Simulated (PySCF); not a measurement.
Gas-phase reaction: 2 InF₃ + F₂O = In₂O + 4 F₂

Computed with PySCF and rigid-rotor harmonic-oscillator thermochemistry at 1 bar. † marks an energy on the PBE0/def2-TZVP geometry and frequencies. MP2 freezes the core. All species are closed-shell singlets. B3LYP is the form with VWN-RPA correlation. In: scalar-relativistic def2 core potential, no spin-orbit coupling. MP2 isn't extrapolated to the basis-set limit.

HF/def2-TZVP† gives ΔH°(298 K) = 1529 kJ.

**Question.** What do ωB97X-V/def2-TZVP†, B3LYP/def2-TZVP†, MP2/def2-SVP† give?

**Answer.** ωB97X-V/def2-TZVP†: 1443 kJ; B3LYP/def2-TZVP†: 1355 kJ; MP2/def2-SVP†: 1465 kJ. For scale, ΔH°(298 K) is 1529 kJ at this level, 1418 kJ at ωB97M-V/def2-TZVP†, and runs from 1044 to 1529 kJ over the 18 levels computed.
